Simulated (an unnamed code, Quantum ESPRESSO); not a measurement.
# 1T-SnTe2, 1 layer: response to a perpendicular field, part 6 of 6

How does 1T-SnTe2, 1 layer respond to a gate-like field without added charge?

Quantum ESPRESSO 7.5; plane-wave DFT, PBE, GBRV ultrasoft pseudopotentials; geometry and cross-check by the unnamed code with PAW datasets.

So far. Step 14 (Density by pp.x): The density integrates to 26.000 electrons, as the 26 of the input ask. Step 19 (Cross-check with the unnamed code: field 0.1 V/Å): At 0.1 V/Å the unnamed code's dipole is 0.0502 e Å against 0.0502 from pw.x.

## Step 23: Ground state, with ecutrho = 80

Another try, with an input changed as a hurried user might.

The input, f1.bad.in:

```
&control
  prefix = 'f1.bad'
  outdir = './out'
  pseudo_dir = './pseudo'
  calculation = 'scf'
  tprnfor = .true.
  tefield = .true.
  dipfield = .true.
/
&system
  ibrav = 0
  nat = 3
  ntyp = 2
  ecutwfc = 40
  ecutrho = 80
  occupations = 'smearing'
  smearing = 'fd'
  degauss = 0.004
  edir = 3
  emaxpos = 0.97
  eopreg = 0.04
  eamp = 0.00194469
/
&electrons
  conv_thr = 1e-09
  mixing_beta = 0.4
  electron_maxstep = 100
  mixing_mode = 'plain'
/
ATOMIC_SPECIES
  Te  127.6000  te_pbe_v1.uspp.F.UPF
  Sn  118.7100  sn_pbe_v1.4.uspp.F.UPF
CELL_PARAMETERS angstrom
  4.12985528138875 0.00000000000000 0.00000000000000
  -2.06492764069438 3.57655958763599 -0.00000000000000
  0.00000000000000 -0.00000000000000 20.00234610270000
ATOMIC_POSITIONS crystal
  Te  0.666666666667 0.333333333333 0.410803355931
  Sn  0.000000000000 -0.000000000000 0.500000079259
  Te  0.333333333333 0.666666666667 0.589196564811
K_POINTS automatic
  12 12 1 0 0 0
```

Command:

```sh
OMP_NUM_THREADS=1 mpirun -n 4 pw.x -nk 4 -in f1.bad.in > f1.bad.out
```

The log of the run:

```text
[banner, memory and clock lines left out]
Program PWSCF v.7.5 starts
[citation notice left out]

[...]
Message from routine set_cutoff:
[...]
bravais-lattice index     =            0
     lattice parameter (alat)  =       7.8043  a.u.
     unit-cell volume          =    1993.7828 (a.u.)^3
     number of atoms/cell      =            3
     number of atomic types    =            2
     number of electrons       =        26.00
     number of Kohn-Sham states=           17
     kinetic-energy cutoff     =      40.0000  Ry
     charge density cutoff     =      80.0000  Ry
     scf convergence threshold =      1.0E-09
     mixing beta               =       0.4000
     number of iterations used =            8  plain     mixing
     Exchange-correlation=  SLA  PW   PBX  PBC
                           (   1   4   3   4   0   0   0)

[...]
PseudoPot. # 1 for Te read from file:
     ./pseudo/te_pbe_v1.uspp.F.UPF
     Pseudo is Ultrasoft + core correction, Zval =  6.0
     Generated by new atomic code, or converted to UPF format
     Using radial grid of  891 points,  5 beta functions with:
                l(1) =   0
                l(2) =   0
                l(3) =   1
                l(4) =   1
                l(5) =   2
     Q(r) pseudized with  6 coefficients,  rinner =    1.800   1.800   1.800
                                                       1.800   1.800

     PseudoPot. # 2 for Sn read from file:
     ./pseudo/sn_pbe_v1.4.uspp.F.UPF
     Pseudo is Ultrasoft + core correction, Zval = 14.0
     Generated by new atomic code, or converted to UPF format
     Using radial grid of  891 points,  6 beta functions with:
                l(1) =   0
                l(2) =   0
                l(3) =   1
                l(4) =   1
                l(5) =   2
                l(6) =   2
     Q(r) pseudized with  8 coefficients,  rinner =    1.350   1.350   1.350
                                                       1.350   1.350

     atomic species   valence    mass     pseudopotential
     Te                6.00   127.60000     Te( 1.00)
     Sn               14.00   118.71000     Sn( 1.00)

     No symmetry found

[...]
number of k points=    74  Fermi-Dirac smearing, width (Ry)=  0.0040
[...]
Dense  grid:    23987 G-vectors     FFT dimensions: (  24,  24, 108)

     Check: negative core charge=   -0.000208

     Initial potential from superposition of free atoms

     starting charge      24.9995, renormalised to      26.0000

     negative rho (up, down):  3.849E-03 0.000E+00

     Adding external electric field

     Computed dipole along edir(3) :
        Dipole               -0.0000 Ry au,         -0.0000 Debye
        Dipole field         -0.0000 Ry au,

        E field amplitude [Ha a.u.]:  1.9447E-03
        Potential amp.        0.1411 Ry
        Total length         36.2870 bohr

     Starting wfcs are   17 randomized atomic wfcs

     Self-consistent Calculation

     iteration #  1     ecut=    40.00 Ry     beta= 0.40
     Davidson diagonalization with overlap
     ethr =  1.00E-02,  avg # of iterations =  2.9

     negative rho (up, down):  5.629E-03 0.000E+00

     Adding external electric field

     Computed dipole along edir(3) :
        Dipole                0.3439 Ry au,          0.8740 Debye
        Dipole field          0.0022 Ry au,

        E field amplitude [Ha a.u.]:  1.9447E-03
        Potential amp.       -0.0162 Ry
        Total length         36.2870 bohr

     total energy              =    -212.25199586 Ry
     estimated scf accuracy    <       0.43315742 Ry

     iteration #  2     ecut=    40.00 Ry     beta= 0.40
[...]
negative rho (up, down):  6.248E-03 0.000E+00

[...]
Dipole               -0.4133 Ry au,         -1.0505 Debye
[...]
E field amplitude [Ha a.u.]:  1.9447E-03
[...]
total energy              =    -212.24026797 Ry
     estimated scf accuracy    <       0.32753140 Ry

     iteration #  3     ecut=    40.00 Ry     beta= 0.40
[...]
negative rho (up, down):  6.715E-03 0.000E+00

[...]
Dipole                0.1445 Ry au,          0.3673 Debye
[...]
E field amplitude [Ha a.u.]:  1.9447E-03
[...]
total energy              =    -212.23919899 Ry
     estimated scf accuracy    <       1.16361651 Ry

     iteration #  4     ecut=    40.00 Ry     beta= 0.40
[...]
negative rho (up, down):  7.074E-03 0.000E+00

[...]
Dipole                0.1157 Ry au,          0.2940 Debye
[...]
E field amplitude [Ha a.u.]:  1.9447E-03
[...]
total energy              =    -212.32698431 Ry
     estimated scf accuracy    <       0.01254549 Ry

     iteration #  5     ecut=    40.00 Ry     beta= 0.40
[...]
negative rho (up, down):  7.597E-03 0.000E+00

[...]
Dipole                0.0875 Ry au,          0.2225 Debye
[...]
E field amplitude [Ha a.u.]:  1.9447E-03
[...]
total energy              =    -212.32890364 Ry
     estimated scf accuracy    <       0.00206467 Ry

     iteration #  6     ecut=    40.00 Ry     beta= 0.40
[...]
negative rho (up, down):  7.787E-03 0.000E+00

[...]
Dipole                0.1017 Ry au,          0.2585 Debye
[...]
E field amplitude [Ha a.u.]:  1.9447E-03
[...]
total energy              =    -212.32914160 Ry
     estimated scf accuracy    <       0.00053167 Ry

[...]
iteration #  9     ecut=    40.00 Ry     beta= 0.40
[...]
negative rho (up, down):  7.804E-03 0.000E+00

[...]
Dipole                0.0980 Ry au,          0.2491 Debye
[...]
E field amplitude [Ha a.u.]:  1.9447E-03
[...]
total energy              =    -212.32925901 Ry
     estimated scf accuracy    <       0.00000041 Ry

     iteration # 10     ecut=    40.00 Ry     beta= 0.40
[...]
negative rho (up, down):  7.806E-03 0.000E+00

[...]
Dipole                0.0979 Ry au,          0.2487 Debye
[...]
E field amplitude [Ha a.u.]:  1.9447E-03
[...]
total energy              =    -212.32925909 Ry
     estimated scf accuracy    <       0.00000006 Ry

     iteration # 11     ecut=    40.00 Ry     beta= 0.40
[...]
negative rho (up, down):  7.806E-03 0.000E+00

[...]
Dipole                0.0979 Ry au,          0.2488 Debye
[...]
E field amplitude [Ha a.u.]:  1.9447E-03
[...]
total energy              =    -212.32925909 Ry
     estimated scf accuracy    <          8.1E-09 Ry

     iteration # 12     ecut=    40.00 Ry     beta= 0.40
[...]
negative rho (up, down):  7.806E-03 0.000E+00

[...]
Dipole                0.0979 Ry au,          0.2487 Debye
[...]
E field amplitude [Ha a.u.]:  1.9447E-03
[...]
End of self-consistent calculation

          k = 0.0000 0.0000 0.0000 (  8531 PWs)   bands (ev):

   -23.0405 -23.0405 -22.8363 -22.7787 -22.7787 -13.4680 -12.2010  -7.1615
    -2.9148  -1.8908  -1.8908  -1.4199  -1.4199  -0.6133   1.1064   1.2428
     1.9215

          k = 0.0000 0.0962 0.0000 (  8511 PWs)   bands (ev):

   -23.0418 -23.0400 -22.8356 -22.7790 -22.7780 -13.4040 -12.1566  -7.1738
    -2.8815  -2.5708  -2.1176  -1.8263  -1.3681  -0.1917   1.1835   1.5179
     1.8589

[...]
the Fermi energy is    -1.3967 ev

!    total energy              =    -212.32925909 Ry
     estimated scf accuracy    <          3.7E-10 Ry
     smearing contrib. (-TS)   =      -0.00104054 Ry
     internal energy E=F+TS    =    -212.32821855 Ry

     The total energy is F=E-TS. E is the sum of the following terms:
     one-electron contribution =    -667.96901959 Ry
     hartree contribution      =     340.52327836 Ry
     xc contribution           =     -71.90311979 Ry
     ewald contribution        =     187.02096270 Ry
     electric field correction =      -0.00032023 Ry

     convergence has been achieved in  12 iterations

     negative rho (up, down):  7.806E-03 0.000E+00

     Forces acting on atoms (cartesian axes, Ry/au):

     atom    1 type  1   force =     0.00000057   -0.00000033   -0.00560379
     atom    2 type  2   force =    -0.00000096    0.00000048    0.00040280
     atom    3 type  1   force =     0.00000039   -0.00000015    0.00520099

     Total force =     0.007656     Total SCF correction =     0.000059

[...]
```

Residual by cycle:

cycle, log10 residual and a bar from the least value:
```
        1       -0.4 #############################
        2       -0.5 ############################
        3        0.1 ##############################
        4       -1.9 ########################
        5       -2.7 #####################
        6       -3.3 ###################
        7       -4.1 #################
        8       -5.6 ############
        9       -6.4 ##########
       10       -7.2 #######
       11       -8.1 ####
       12       -9.4
```

The SCF loop closed, but a setting was changed on purpose, so the numbers serve as a test and not as the result.

The fault put into the input: a density cutoff under four times the waves' (system.ecutrho = 80).

Beside the run it was changed from:

| quantity | this run | unchanged run | difference |
| --- | --- | --- | --- |
| dipole along the normal (e·Å) | 0.05178 | 0.05017 | 0.0016 |
| free energy (eV) | -2888.887 | -2887.860 | -1.0 |
| SCF iterations | 12 | 10 |  |

The free energy moves by -3.4e+02 meV an atom.

This run starts from superposed atoms, the unchanged one from a saved density, so their iteration counts don't compare.

The physical values in this table move by up to 3.2 %.

## Step 24: A check by hand

α = Δp/E = (0.05017 − (0.00000)) e Å / 0.1 V/Å = 0.5017 e Å²/V; times e/(4πε₀) = 14.40 V Å this is 7.225 Å³. With A = 14.771 Å², 4πα/A = 6.147 Å.

## Step 25: Results

| Property | Result |
| --- | --- |
| polarisability along the normal, a cell | 7.23 Å³ |
| sheet polarisability 4πα/A | 6.15 Å |
| dipole without a field | 0 e·Å |
| gap along the path at 0 V/Å | none, the bands overlap |
| gap along the path at 0.2 V/Å | none, the bands overlap |
| gap along the path at -0.2 V/Å | none, the bands overlap |

**Reading.** The sheet answers a field with a polarisability of 7.23 Å³ a cell, or 4πα/A = 6.15 Å (PBE, GBRV ultrasoft). In pw.x the dipole follows the field linearly over the range tried. A perfect conductor 6.15 Å thick would screen alike; the outer atoms lie 3.57 Å apart. At 0.1 V/Å the sheet takes 0.615 eV off the potential drop. Quantum ESPRESSO and the unnamed code give 7.226 and 7.223 Å³ for the polarisability (pw.x from 0 and 0.1 V/Å, the unnamed code from ±0.1 V/Å), which agree. The ions stay at their zero-field places, so this is the electrons' response alone. Without a field the sheet has no gap. Spin-orbit coupling is left out; depending on the atoms that carry the levels of interest, it can split and shift them by tens to hundreds of meV.

[Logs are printed without paths, hosts, clocks, repeated set-up lines and the standing remarks that a program may print on its own settings, such as how far it seeks lower states.]

[Hosts, paths, dates, database ids (printed as entryN), source tags and the programs' standing remarks are cut or masked in the printed files.]

[Maps of the electrostatic potential energy from the unnamed code leave out the sawtooth potential of an applied field or a dipole correction, so their vacuum need not be flat; planar profiles and work functions include it.]
